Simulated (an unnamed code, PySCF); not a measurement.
Gas-phase reaction (SMILES): COB(F)F [difluoro(methoxy)borane] + [H][H] (H2) → FBF + CO (CH4O) [methanol]; hydrogen cleaves one B-O bond, a model of a ligand-exchange step.

Structures are relaxed separately at B3LYP-D3(BJ)/def2-TZVP in the unnamed code, one conformer each, not searched for the lowest. Correlated levels leave the core frozen unless marked. No spin-orbit coupling. No relativistic terms. Basis-set limits of correlation are two-point, X^-3; Hartree-Fock from the larger set. Thermal terms are rigid-rotor harmonic-oscillator values from B3LYP-D3(BJ) frequencies (unnamed code or PySCF) at 298.15 K and 1 atm. 1 Eh = 627.5095 kcal/mol.

```csv
species,"E, CCSD(T)/CBS(cc-pVTZ,cc-pVQZ) (unnamed code) (Eh)","E, wB97M-V/def2-TZVPD (unnamed code) (Eh)",H - E (Eh),G - E (Eh)
COB(F)F,-339.56532,-339.88898,0.05906,0.02296
[H][H] (H2),-1.17450,-1.16077,0.01336,-0.00144
FBF,-225.08740,-225.29049,0.02196,-0.00581
CO (CH4O),-115.60979,-115.71687,0.05533,0.02827
```

**Question.** Work out ΔE and ΔH, ΔG, ΔS and the equilibrium constant at 298.15 K at the first level, then ΔH at the second.

**Answer.** 
1. ΔE = [(-225.08740) + (-115.60979)] - [(-339.56532) + (-1.17450)] = 0.04263 Eh = 26.8 kcal/mol at CCSD(T)/CBS(cc-pVTZ,cc-pVQZ).
2. The terms H - E add up to 0.00487 Eh, so ΔH = (0.04263 + (0.00487))×627.5095 = 29.8 kcal/mol.
3. The terms G - E add up to 0.00094 Eh, so ΔG = 27.3 kcal/mol, and ΔS = (0.00487 - (0.00094))×627509.5/298.15 = 8.3 cal/(mol K).
4. log10 K = -ΔG/(RT ln 10) = -20.0, with RT ln 10 = 1.3642 kcal/mol.
5. At wB97M-V/def2-TZVPD the same steps give ΔE = 26.6 and ΔH = 29.7 kcal/mol, a shift of -0.1 from the first level.
6. These values are not checked against measurement here, since the tables used lack a sound gas-phase enthalpy of formation for at least one species.
